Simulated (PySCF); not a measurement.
Gas-phase reaction: GaOH + C4H10 (n-butane) ⇌ Ga(CH3)3 + HCHO (formaldehyde)

Computed with PySCF and rigid-rotor harmonic-oscillator thermochemistry at 1 bar. S°(298 K) at PBE0/def2-TZVP differs from the NASA 1993 table for C4H10 (n-butane) (-9 J/mol/K); whether the harmonic model or the table's entry is off was not settled. † marks an energy on the PBE0/def2-TZVP geometry and frequencies; other levels use their own. MP2 and CCSD(T) freeze the core. 6-31G* has spherical d functions here. All species are closed-shell singlets. B3LYP is the form with VWN-RPA correlation. Ga: all electrons, no relativistic terms. Methyl groups turn as free rotors in Ga(CH3)3. GaOH: computed as isolated molecules; such fragments, hydroxides, amides, oligomers or adducts are transient or little studied in the gas. MP2 isn't extrapolated to the basis-set limit; its ΔH°(298 K) is 141.6 kJ in def2-SVP and 128.4 kJ in def2-TZVPP. CCSD(T) isn't extrapolated to the basis-set limit. The harmonic model lacks anharmonicity and excited electronic states, which grow with temperature; levels with a mode under 35 cm⁻¹ are left out. Internal rotation in C4H10 (n-butane) is treated as a harmonic vibration of one conformer, which makes the entropy rough.

| level | ΔE electronic, kJ | ΔH°(298 K), kJ | ΔS°(298 K), J/K | ΔG°(2000 K), kJ |
|---|---|---|---|---|
| B3LYP/6-31G* | 181 | 157 | 27 | 100 |
| BLYP/def2-TZVP† | 169 | 145 | 27 | 87 |
| CCSD(T)/def2-SVP† | 174 | 149 | 27 | 92 |
| HF/def2-TZVP† | 170 | 145 | 27 | 88 |
| MP2/def2-SVP† | 166 | 142 | 27 | 84 |
| MP2/def2-TZVPP† | 153 | 128 | 27 | 71 |
| PBE/def2-TZVP† | 168 | 143 | 27 | 86 |
| r2SCAN/def2-TZVP† | 161 | 136 | 27 | 79 |
| LDA/def2-TZVP† | 190 | 166 | 27 | 108 |
| ωB97M-V/def2-TZVP† | 172 | 147 | 27 | 90 |
| ωB97X-V/def2-TZVP† | 165 | 140 | 27 | 83 |
ΔH° is lowest at MP2/def2-TZVPP† and highest at LDA/def2-TZVP†. No reference value is set beside these.
